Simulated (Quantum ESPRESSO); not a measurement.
# A self-consistent single point of YSI (P1, 3 atoms in the cell) with Quantum ESPRESSO

Computed with PBEsol, GBRV 1.5 ultrasoft (PBESOL) pseudopotentials (plane waves; Quantum ESPRESSO 7.5).

This input was run:

```fortran
&CONTROL
    calculation = 'scf',
    prefix = 'pwscf',
    outdir = './tmp/',
    pseudo_dir = './',
    verbosity = 'high',
    tprnfor = .true.,
    tstress = .true.,
/
&SYSTEM
    ibrav = 0,
    nat = 3,
    ntyp = 3,
    ecutwfc = 40,
    ecutrho = 320,
    occupations = 'smearing',
    smearing = 'fermi-dirac',
    degauss = 0.00147,
/
&ELECTRONS
    conv_thr = 1.0e-11,
/
ATOMIC_SPECIES
Y     88.9058  y_pbesol_v1.4.uspp.F.UPF
S     32.0600  s_pbesol_v1.4.uspp.F.UPF
I    126.9045  i_pbesol_v1.uspp.F.UPF
CELL_PARAMETERS {angstrom}
   4.5437300000     0.0000000000     0.0000000000
  -2.2718650000     3.9349860000     0.0000000000
   0.0000000000     0.0000000000     5.1425800000
ATOMIC_POSITIONS {crystal}
Y     0.0047820000    0.0080250000    0.0109450000
S     0.3364020000    0.6684770000   -0.0002360000
I     0.6588160000    0.3234980000    0.4892910000
K_POINTS {automatic}
4 4 4  0 0 0
```

Output (repeated stretches shortened):

```
     G-vector sticks info
     --------------------
     sticks:   dense  smooth     PW     G-vecs:    dense   smooth      PW
     Sum        1639     817    241                60013    21195    3393

     bravais-lattice index     =            0
     lattice parameter (alat)  =       8.5864  a.u.
     unit-cell volume          =     620.4880 (a.u.)^3
     number of atoms/cell      =            3
     number of atomic types    =            3
     number of electrons       =        24.00
     number of Kohn-Sham states=           16
     kinetic-energy cutoff     =      40.0000  Ry
     charge density cutoff     =     320.0000  Ry
     scf convergence threshold =      1.0E-11
     mixing beta               =       0.7000
     number of iterations used =            8  plain     mixing
     Exchange-correlation= SLA  PW   PSX  PSC
                           (   1   4  10   8   0   0   0)

     crystal axes: (cart. coord. in units of alat)
               a(1) = (   1.000000   0.000000   0.000000 )
               a(2) = (  -0.500000   0.866025   0.000000 )
               a(3) = (   0.000000   0.000000   1.131797 )

     reciprocal axes: (cart. coord. in units 2 pi/alat)
               b(1) = (  1.000000  0.577350 -0.000000 )
               b(2) = (  0.000000  1.154700  0.000000 )
               b(3) = (  0.000000 -0.000000  0.883551 )

     ./y_pbesol_v1.4.uspp.F.UPF
     Pseudo is Ultrasoft + core correction, Zval = 11.0
     Using radial grid of  885 points,  6 beta functions with:
     Q(r) pseudized with  8 coefficients,  rinner =    1.200   1.200   1.200
                                                       1.200   1.200

     ./s_pbesol_v1.4.uspp.F.UPF
     Pseudo is Ultrasoft + core correction, Zval =  6.0
     Using radial grid of  907 points,  6 beta functions with:
     Q(r) pseudized with  8 coefficients,  rinner =    1.300   1.300   1.300
                                                       1.300   1.300

     ./i_pbesol_v1.uspp.F.UPF
     Pseudo is Ultrasoft + core correction, Zval =  7.0
     Using radial grid of  893 points,  6 beta functions with:
     Q(r) pseudized with  8 coefficients,  rinner =    1.500   1.500   1.500
                                                       1.500   1.500

     atomic species   valence    mass     pseudopotential
     Y                11.00    88.90580     Y ( 1.00)
     S                 6.00    32.06000     S ( 1.00)
     I                 7.00   126.90450     I ( 1.00)

     No symmetry found

   Cartesian axes

     site n.     atom                  positions (alat units)
         1        Y      tau(   1) = (   0.0007695   0.0069499   0.0123875  )
         2        S      tau(   2) = (   0.0021635   0.5789181  -0.0002671  )
         3        I      tau(   3) = (   0.4970670   0.2801575   0.5537781  )

   Crystallographic axes

     site n.     atom                  positions (cryst. coord.)
         1        Y      tau(   1) = (  0.0047820  0.0080250  0.0109450  )
         2        S      tau(   2) = (  0.3364020  0.6684770 -0.0002360  )
         3        I      tau(   3) = (  0.6588160  0.3234980  0.4892910  )

     number of k points=    36  Fermi-Dirac smearing, width (Ry)=  0.0015
                       cart. coord. in units 2pi/alat
        k(    1) = (   0.0000000   0.0000000   0.0000000), wk =   0.0312500
        k(    2) = (   0.0000000   0.0000000   0.2208877), wk =   0.0625000
        k(    3) = (   0.0000000   0.0000000  -0.4417753), wk =   0.0312500
   [... 33 lines left out ...]

     Dense  grid:    60013 G-vectors     FFT dimensions: (  50,  50,  60)

     Smooth grid:    21195 G-vectors     FFT dimensions: (  36,  36,  40)

     Initial potential from superposition of free atoms

     starting charge      23.9957, renormalised to      24.0000

     Self-consistent Calculation

     iteration #  1     ecut=    40.00 Ry     beta= 0.70
     Davidson diagonalization with overlap

---- Real-time Memory Report at c_bands before calling an iterative solver
           235 MiB given to the printing process from OS
            60 MiB allocation reported by mallinfo(arena+hblkhd)
------------------
     ethr =  1.00E-02,  avg # of iterations =  2.1

     Threshold (ethr) on eigenvalues was too large:
     Diagonalizing with lowered threshold

     Davidson diagonalization with overlap

---- Real-time Memory Report at c_bands before calling an iterative solver
           263 MiB given to the printing process from OS
            75 MiB allocation reported by mallinfo(arena+hblkhd)
------------------
     ethr =  9.67E-04,  avg # of iterations =  1.0

     total energy              =    -182.02939370 Ry
     estimated scf accuracy    <       0.22895984 Ry

     iteration #  2     ecut=    40.00 Ry     beta= 0.70
     Davidson diagonalization with overlap

---- Real-time Memory Report at c_bands before calling an iterative solver
           270 MiB given to the printing process from OS
            82 MiB allocation reported by mallinfo(arena+hblkhd)
------------------
     ethr =  9.54E-04,  avg # of iterations =  4.1

     total energy              =    -182.07366852 Ry
     estimated scf accuracy    <       0.22097324 Ry

     iteration #  3     ecut=    40.00 Ry     beta= 0.70
     Davidson diagonalization with overlap

---- Real-time Memory Report at c_bands before calling an iterative solver
           271 MiB given to the printing process from OS
            82 MiB allocation reported by mallinfo(arena+hblkhd)
------------------
     ethr =  9.21E-04,  avg # of iterations =  3.1

     total energy              =    -182.12370687 Ry
     estimated scf accuracy    <       0.00223218 Ry

   [... 8 blocks of this kind left out ...]

     iteration # 12     ecut=    40.00 Ry     beta= 0.70
     Davidson diagonalization with overlap

---- Real-time Memory Report at c_bands before calling an iterative solver
           276 MiB given to the printing process from OS
            87 MiB allocation reported by mallinfo(arena+hblkhd)
------------------
     ethr =  2.49E-12,  avg # of iterations =  2.0

     total energy              =    -182.12568745 Ry
     estimated scf accuracy    <          1.4E-10 Ry

     iteration # 13     ecut=    40.00 Ry     beta= 0.70
     Davidson diagonalization with overlap

---- Real-time Memory Report at c_bands before calling an iterative solver
           276 MiB given to the printing process from OS
            87 MiB allocation reported by mallinfo(arena+hblkhd)
------------------
     ethr =  5.73E-13,  avg # of iterations =  3.9

     End of self-consistent calculation

          k = 0.0000 0.0000 0.0000 (  2617 PWs)   bands (ev):

   -36.7267 -16.7962 -16.6624 -16.6609  -6.5485  -5.1193   2.8208   2.8948
     2.9259   5.0739   5.1895   6.3874   7.6039   8.7071   8.7438   9.0838

     occupation numbers
     1.0000   1.0000   1.0000   1.0000   1.0000   1.0000   1.0000   1.0000
     1.0000   1.0000   1.0000   1.0000   0.0000   0.0000   0.0000   0.0000

          k = 0.0000 0.0000 0.2209 (  2636 PWs)   bands (ev):

   -36.7266 -16.7996 -16.6621 -16.6607  -6.3765  -5.3377   2.9823   3.0169
     3.0795   4.8750   4.9824   5.4737   8.1549   8.6664   8.7352  10.2462

     occupation numbers
     1.0000   1.0000   1.0000   1.0000   1.0000   1.0000   1.0000   1.0000
     1.0000   1.0000   1.0000   1.0000   0.0000   0.0000   0.0000   0.0000

   [... 34 blocks of this kind left out ...]

     the Fermi energy is     6.8897 ev

!    total energy              =    -182.12568745 Ry
     estimated scf accuracy    <          2.2E-12 Ry
     smearing contrib. (-TS)   =      -0.00000000 Ry
     internal energy E=F+TS    =    -182.12568745 Ry

     The total energy is F=E-TS. E is the sum of the following terms:
     one-electron contribution =     -29.16644268 Ry
     hartree contribution      =      22.89643274 Ry
     xc contribution           =     -83.45803124 Ry
     ewald contribution        =     -92.39764627 Ry

     convergence has been achieved in  13 iterations

     Forces acting on atoms (cartesian axes, Ry/au):

     atom    1 type  1   force =     0.00195768   -0.00489092    0.00763583
     atom    2 type  2   force =    -0.00297845    0.00344796   -0.00639512
     atom    3 type  3   force =     0.00102078    0.00144295   -0.00124070

     Total force =     0.012344     Total SCF correction =     0.000001

          total   stress  (Ry/bohr**3)                   (kbar)     P=      -25.90
  -0.00023322  -0.00000195   0.00000154          -34.31       -0.29        0.23
  -0.00000195  -0.00015002   0.00000121           -0.29      -22.07        0.18
   0.00000154   0.00000121  -0.00014493            0.23        0.18      -21.32

   JOB DONE.
```

The run converged in 13 iterations.

The starting cell comes from a database of computed structures (which also holds hypothetical and non-ambient phases and stackings), without a prior relaxation at this level. Its atoms were displaced at random from the sites of space group no. 187.

Cost on one core of a shared machine: roughly 50 s.
